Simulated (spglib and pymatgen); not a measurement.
This cell was written in a non-standard basis with a shifted origin.

```
CELL_PARAMETERS angstrom
      0.62774     0.54123    -3.05782
      5.72479   -10.08624     1.03124
      1.98494   -10.45479    -1.44299
ATOMIC_POSITIONS crystal
  B  0.57317 0.55416 0.22667
  B  0.15541 0.71864 0.56219
  B  0.27928 0.96638 0.16666
  B  0.27928 0.96638 0.46224
  B  0.44930 0.30642 0.32662
  B  0.44930 0.30642 0.62220
  Co 0.86429 0.13640 0.89443
  Co 0.86429 0.13640 0.39443
  W  0.86263 0.13308 0.14775
  W  0.86595 0.13972 0.64111
  W  0.57575 0.55932 0.57798
  W  0.57575 0.55932 0.86504
  W  0.15283 0.71348 0.21088
  W  0.15283 0.71348 0.92382
```

Problem. Find the space group, the conventional cell and the occupied Wyckoff positions.

Solution. Orthorhombic, point group mmm, Pearson symbol oS28; the primitive cell holds 14 atoms. Sites, in one of the equivalent choices of origin:

Space group Cmcm (No. 63); a = 3.168 Å, b = 8.423 Å, c = 10.739 Å, α = β = γ = 90.00°

| atom | site | symmetry | x | y | z |
|---|---|---|---|---|---|
| Co | 4b | 2/m.. | 0.0000 | 0.5000 | 0.0000 |
| B | 4c | m2m | 0.0000 | 0.2089 | 0.7500 |
| B | 8f | m.. | 0.0000 | 0.0850 | 0.6022 |
| W | 4c | m2m | 0.0000 | 0.4983 | 0.2500 |
| W | 8f | m.. | 0.0000 | 0.2115 | 0.1065 |

The structure is the DFT-relaxed one (GGA, GGA+U or r2SCAN) of Materials Project entry mp-27768. (spglib and pymatgen; tolerance 0.01 Å.)
